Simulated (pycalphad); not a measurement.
CALPHAD calculation (pycalphad, COST 507 light-alloy database (1999)), 1 atm. The database dates from 1999; later assessments differ in places, in temperatures and in the compounds included.

Molar enthalpy of Zn-58.05Sn (wt.%) in equilibrium (SER reference):

```csv
T (K),H (kJ/mol),phases
900,27.49,liquid
850,26.09,liquid
800,24.70,liquid
750,23.30,liquid
700,21.90,liquid
650,20.51,liquid
625,19.83,liquid
600,16.91,liquid + hcp (Zn)
550,12.99,liquid + hcp (Zn)
500,10.23,liquid + hcp (Zn)
450,4.13,hcp (Zn) + bct (Sn)
425,3.43,hcp (Zn) + bct (Sn)
400,2.74,hcp (Zn) + bct (Sn)
350,1.38,hcp (Zn) + bct (Sn)
300,0.05,hcp (Zn) + bct (Sn)
```

Cooling from 625 K to 450 K, across the freezing range, releases 15.7 kJ/mol, or 177 J/g. The slope is 27 J/(mol K) in the liquid and 28 J/(mol K) just below the solidus, where it includes any heat of precipitation. Liquidus 621 K, solidus 472 K. Changes were sought between steps of 25 K, so a narrower field can be missed.
